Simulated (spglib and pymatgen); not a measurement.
Space group C2/c (No. 15); a = 15.110 Å, b = 5.748 Å, c = 12.532 Å, α = γ = 90.00°, β = 115.02°

| atom | site | symmetry | x | y | z |
|---|---|---|---|---|---|
| K | 8f | 1 | 0.1308 | 0.1813 | 0.5440 |
| Zn | 4e | 2 | 0.0000 | 0.1546 | 0.7500 |
| Cr | 8f | 1 | 0.1134 | 0.3427 | 0.2099 |
| H | 8f | 1 | 0.3050 | 0.3616 | 0.1336 |
| H | 8f | 1 | 0.3499 | 0.1617 | 0.0896 |
| O | 8f | 1 | 0.1671 | 0.3533 | 0.3551 |
| O | 8f | 1 | 0.1961 | 0.3581 | 0.1559 |
| O | 8f | 1 | 0.0385 | 0.5724 | 0.1596 |
| O | 8f | 1 | 0.0491 | 0.0919 | 0.1643 |
| O | 8f | 1 | 0.3573 | 0.3297 | 0.1071 |

Question: How many optical modes are there at Γ, of which symmetry, and which show in IR and Raman spectra?

Answer: Point group 2/m, 38 atoms in the primitive cell, 114 modes. Γ = 28Ag + 29Bg + 28Au + 29Bu. Acoustic: Au + 2Bu. IR active: 27Au + 27Bu. Raman active: 28Ag + 29Bg. Silent: none. (Labels as in phonopy's character tables, standard setting.)

Question: Can this crystal be polar, piezoelectric or chiral, and how many independent tensor components has it?

Answer: 
```
Quantity                                                                                                    Result
------------------------  ----------------------------------------------------------------------------------------
Point group                                                                                                    2/m
Centre of inversion                                                                                            yes
Chiral (Sohncke) group                                                                                          no
Spontaneous polarisation                                                                                 forbidden
Dielectric tensor                                                       4 independent; non-zero ε11, ε22, ε33, ε13
Piezoelectric tensor                                                                                      all zero
Elastic tensor            13 independent; non-zero C11, C12, C13, C15, C22, C23, C25, C33, C35, C44, C46, C55, C66
```

(Cartesian frame: b along y, a along x; Voigt indices.)

Structure: Materials Project mp-1195983, relaxed with DFT. Analysis: spglib and pymatgen, 0.01 Å.
